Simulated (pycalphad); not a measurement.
# Effect of Zn content in Al-Zn

Computed with pycalphad from the COST 507 light-alloy database (1999), at 1 atm. The data set is of 1999 and partly superseded. Phase fractions are per mole of atoms. Diffusion is slow at the low end, where real alloys seldom reach equilibrium.

```json
[
 {"alloy": "Al-5.85Zn (at.%)", "liquidus (K)": "911", "first solid": "fcc", "solidus (K)": "882", "phases at 450 K": "fcc 0.99, hcp (Zn) 0.01"},
 {"alloy": "Al-17.55Zn (at.%)", "liquidus (K)": "872", "first solid": "fcc", "solidus (K)": "797", "phases at 450 K": "fcc 0.86, hcp (Zn) 0.14"},
 {"alloy": "Al-23.4Zn (at.%)", "liquidus (K)": "855", "first solid": "fcc", "solidus (K)": "765", "phases at 450 K": "fcc 0.80, hcp (Zn) 0.20"},
 {"alloy": "Al-70.2Zn (at.%)", "liquidus (K)": "732", "first solid": "fcc", "solidus (K)": "654", "phases at 450 K": "hcp (Zn) 0.69, fcc 0.31"},
 {"alloy": "Al-93.6Zn (at.%)", "liquidus (K)": "670", "first solid": "hcp (Zn)", "solidus (K)": "654", "phases at 450 K": "hcp (Zn) 0.94, fcc 0.06"}
]
```
